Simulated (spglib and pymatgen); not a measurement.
Space group C2/m (No. 12); a = 21.727 Å, b = 3.734 Å, c = 15.365 Å, α = γ = 90.00°, β = 123.15°

```json
[
 {"atom": "Gd", "site": "4i", "symmetry": "m", "x": "0.1725", "y": "0.0000", "z": "0.3801"},
 {"atom": "Gd", "site": "4i", "symmetry": "m", "x": "0.1669", "y": "0.0000", "z": "0.6093"},
 {"atom": "Gd", "site": "4i", "symmetry": "m", "x": "0.4927", "y": "0.0000", "z": "0.1041"},
 {"atom": "Gd", "site": "4i", "symmetry": "m", "x": "0.1645", "y": "0.0000", "z": "0.1396"},
 {"atom": "Gd", "site": "4i", "symmetry": "m", "x": "0.4940", "y": "0.0000", "z": "0.3863"},
 {"atom": "C", "site": "4i", "symmetry": "m", "x": "0.0371", "y": "0.0000", "z": "0.5300"},
 {"atom": "C", "site": "4i", "symmetry": "m", "x": "0.1968", "y": "0.5000", "z": "0.2768"},
 {"atom": "C", "site": "4i", "symmetry": "m", "x": "0.0372", "y": "0.0000", "z": "0.0274"},
 {"atom": "C", "site": "4i", "symmetry": "m", "x": "0.1243", "y": "0.5000", "z": "0.2272"},
 {"atom": "C", "site": "4i", "symmetry": "m", "x": "0.3756", "y": "0.0000", "z": "0.5394"},
 {"atom": "C", "site": "4i", "symmetry": "m", "x": "0.3029", "y": "0.0000", "z": "0.4821"},
 {"atom": "Cl", "site": "4i", "symmetry": "m", "x": "0.3279", "y": "0.0000", "z": "0.2466"},
 {"atom": "Cl", "site": "4i", "symmetry": "m", "x": "0.1690", "y": "0.5000", "z": "0.0091"},
 {"atom": "Cl", "site": "4i", "symmetry": "m", "x": "0.0300", "y": "0.0000", "z": "0.7728"}
]
```

### Question
List the spots of the zero-order Laue zone for the beam along [001].

### Answer
one of each Friedel pair, out to 0.63 1/Å (kinematic intensities, thin crystal, no double diffraction; above 0.5 % of the strongest):

```csv
hkl,g (1/Å),d (Å),I (%)
200,0.110,9.095,1.5
400,0.220,4.547,0.9
110,0.273,3.658,1.0
1 -1 0,0.273,3.658,1.0
310,0.315,3.179,22
3 -1 0,0.315,3.179,22
600,0.330,3.032,100
510,0.384,2.606,0.7
5 -1 0,0.384,2.606,0.7
710,0.469,2.133,0.9
7 -1 0,0.469,2.133,0.9
020,0.536,1.867,66
910,0.563,1.777,23
9 -1 0,0.563,1.777,23
620,0.629,1.590,32
6 -2 0,0.629,1.590,32
```

Structure: Materials Project mp-866789, relaxed with DFT. Worked out with spglib and pymatgen to 0.01 Å.
